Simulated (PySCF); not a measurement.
Gas-phase reaction: 5 SnH2F2 → 3 SnH2 + 2 SnF3 + 4 HF

Energies from PySCF, thermal terms from the rigid-rotor harmonic-oscillator model, ideal gas at 1 bar. † marks an energy on the PBE0/def2-TZVP geometry and frequencies. MP2 and CCSD(T) freeze the core. Open shells (unrestricted): SnF3 (multiplicity 2); the rest are closed-shell singlets. Sn: scalar-relativistic def2 core potential, no spin-orbit coupling. SnH2F2, SnH2, SnF3: computed as isolated molecules; such fragments, hydroxides, amides, oligomers or adducts are transient or little studied in the gas. MP2 isn't extrapolated to the basis-set limit. CCSD(T) isn't extrapolated to the basis-set limit.

PBE0/def2-QZVP† gives ΔH°(298 K) = 615 kJ.

Task: What do PBE/def2-TZVP†, CCSD(T)/def2-SVP†, MP2/def2-TZVPP† give?

Result: PBE/def2-TZVP†: 593 kJ; CCSD(T)/def2-SVP†: 630 kJ; MP2/def2-TZVPP†: 636 kJ. For scale, ΔH°(298 K) is 615 kJ at this level, 662 kJ at ωB97M-V/def2-TZVP†, and runs from 537 to 719 kJ over the 17 levels computed.
